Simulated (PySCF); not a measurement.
Gas-phase reaction: 3 AlHCl2 = AlH3 + Cl2 + 2 AlCl2

Energies from PySCF, thermal terms from the rigid-rotor harmonic-oscillator model, ideal gas at 1 bar. † marks an energy on the PBE0/def2-TZVP geometry and frequencies. CCSD(T) freezes the core. Open shells (unrestricted): AlCl2 (multiplicity 2); the rest are closed-shell singlets. B3LYP is the form with VWN-RPA correlation. AlHCl2, AlH3: computed as isolated molecules; such fragments, hydroxides, amides, oligomers or adducts are transient or little studied in the gas. CCSD(T) isn't extrapolated to the basis-set limit.

B3LYP/def2-TZVP† gives ΔH°(298 K) = 720 kJ.

### Question
What do CCSD(T)/def2-TZVPP†, PBE/def2-TZVP†, PBE0/def2-SVP† give?

### Answer
CCSD(T)/def2-TZVPP†: 758 kJ; PBE/def2-TZVP†: 696 kJ; PBE0/def2-SVP†: 757 kJ. For scale, ΔH°(298 K) is 720 kJ at this level, 766 kJ at ωB97M-V/def2-TZVP†, and runs from 691 to 796 kJ over the 20 levels computed.
